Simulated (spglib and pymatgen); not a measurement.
```cif
data_Co8Ge20Tm10
_chemical_formula_sum 'Tm10 Co8 Ge20'
_space_group_name_H-M_alt 'P4/mbm'
_space_group_IT_number 127
_space_group_name_Hall '-P 4 2ab'
_cell_length_a 12.58067
_cell_length_b 12.58067
_cell_length_c 4.12023
_cell_angle_alpha 90.000
_cell_angle_beta 90.000
_cell_angle_gamma 90.000
loop_
_atom_site_label
_atom_site_type_symbol
_atom_site_symmetry_multiplicity
_atom_site_Wyckoff_symbol
_atom_site_fract_x
_atom_site_fract_y
_atom_site_fract_z
_atom_site_occupancy
Tm1 Tm 2 a 0.00000 0.00000 0.00000 1
Tm2 Tm 4 h 0.32360 0.17640 0.50000 1
Tm3 Tm 4 h 0.11044 0.38956 0.50000 1
Co1 Co 8 i 0.24466 0.02496 0.00000 1
Ge1 Ge 4 g 0.43049 0.06951 0.00000 1
Ge2 Ge 8 i 0.15547 0.19955 0.00000 1
Ge3 Ge 8 j 0.16541 0.00482 0.50000 1
```

Decompose the zone-centre vibrations into irreducible representations and say which are IR or Raman active.

Point group 4/mmm, 38 atoms in the primitive cell, 114 modes. Γ = 9A1g + 9A2g + 9B1g + 9B2g + 9Eg + 4A1u + 7A2u + 6B1u + 3B2u + 20Eu. Acoustic: A2u + Eu. IR active: 6A2u + 19Eu. Raman active: 9A1g + 9B1g + 9B2g + 9Eg. Silent: 9A2g + 4A1u + 6B1u + 3B2u. (Labels as in phonopy's character tables, standard setting.)

State what symmetry allows for the dielectric, piezoelectric and elastic tensors.


| Quantity | Result |
|---|---|
| Point group | 4/mmm |
| Centre of inversion | yes |
| Chiral (Sohncke) group | no |
| Spontaneous polarisation | forbidden |
| Dielectric tensor | 2 independent; non-zero ε11, ε22, ε33 |
| Piezoelectric tensor | all zero |
| Elastic tensor | 6 independent; non-zero C11, C12, C13, C22, C23, C33, C44, C55, C66 |

(Cartesian frame: a along x, b in the xy plane; Voigt indices.)

The structure is the DFT-relaxed one (GGA, GGA+U or r2SCAN) of Materials Project entry mp-1198925. Analysis: spglib and pymatgen, 0.01 Å.
